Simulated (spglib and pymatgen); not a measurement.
Input:

```
CELL_PARAMETERS angstrom
      2.57347     1.48579     8.10506
     -2.57347     1.48579     8.10506
      0.00000    -2.97159     8.10506
ATOMIC_POSITIONS crystal
  Y  0.85802 0.85802 0.85802
  Y  0.14198 0.14198 0.14198
  Y  0.00000 0.00000 0.00000
  Fe 0.91768 0.41975 0.41975
  Fe 0.08232 0.58025 0.58025
  Fe 0.41975 0.91768 0.41975
  Fe 0.58025 0.08232 0.58025
  Fe 0.41975 0.41975 0.91768
  Fe 0.58025 0.58025 0.08232
  Fe 0.66741 0.66741 0.66741
  Fe 0.33259 0.33259 0.33259
  Fe 0.50000 0.50000 0.50000
```

Question: What is the symmetry of this crystal? Give space group, standard cell and sites.

Answer: Trigonal, point group -3m, Pearson symbol hR12; the primitive cell holds 12 atoms. Sites, in one of the equivalent choices of origin:

Space group R-3m, hexagonal axes (No. 166); a = 5.1469 Å, b = 5.1469 Å, c = 24.3152 Å, α = 90.00°, β = 90.00°, γ = 120.00°

```json
[
 {"atom": "Y", "site": "6c", "symmetry": "3m", "x": "0.0000", "y": "0.0000", "z": "0.1420"},
 {"atom": "Y", "site": "3a", "symmetry": "-3m", "x": "0.0000", "y": "0.0000", "z": "0.0000"},
 {"atom": "Fe", "site": "18h", "symmetry": ".m", "x": "0.0014", "y": "0.5007", "z": "0.0809"},
 {"atom": "Fe", "site": "6c", "symmetry": "3m", "x": "0.0000", "y": "0.0000", "z": "0.3326"},
 {"atom": "Fe", "site": "3b", "symmetry": "-3m", "x": "0.0000", "y": "0.0000", "z": "0.5000"}
]
```

The structure is the DFT-relaxed one (GGA, GGA+U or r2SCAN) of Materials Project entry mp-1102392. (spglib and pymatgen; tolerance 0.01 Å.)
